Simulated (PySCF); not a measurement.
Delta-SCF ions had no search for a lower state. Excitations are Tamm–Dancoff values on a coarser integration grid. The basis has no diffuse functions, so Rydberg states are missing or too high.

Cartesian coordinates (Å):
```xyz
16

B      2.7524     0.3654    -0.1363
C      1.3639     0.1982     0.5295
C      0.1492     0.0182    -0.3731
C     -1.1597    -0.1484     0.3839
C     -2.3606    -0.3252    -0.5317
H      3.7198     0.5262     0.5449
H      2.8938     0.3338    -1.3222
H      1.4524    -0.6475     1.2290
H      1.2198     1.0522     1.2076
H      0.0678     0.8768    -1.0467
H      0.3045    -0.8505    -1.0201
H     -1.0786    -1.0090     1.0549
H     -1.3136     0.7224     1.0285
H     -2.4820     0.5372    -1.1900
H     -3.2845    -0.4427     0.0354
H     -2.2448    -1.2072    -1.1646
```
Charge 0, spin multiplicity 1.

Question: Estimate the S1–T1 gap (TDA), HOMO–LUMO gap, HOMO, dipole moment, total energy, vertical ionisation energy (Delta-SCF), T1 excitation (TDA) and S1 excitation (TDA) that PBE-D3(BJ)/def2-TZVP // CAM-B3LYP-D3(BJ)/def2-TZVP run with PySCF returns for this input.

Answer: 
| Property | Result |
|---|---|
| S1–T1 gap (TDA) | 0.41 eV |
| HOMO–LUMO gap | 4.96 eV |
| HOMO | -7.23 eV |
| dipole moment | 0.79 D |
| total energy | -4997.77 eV |
| vertical ionisation energy (Delta-SCF) | 10.08 eV |
| T1 excitation (TDA) | 4.64 eV |
| S1 excitation (TDA) | 5.05 eV |
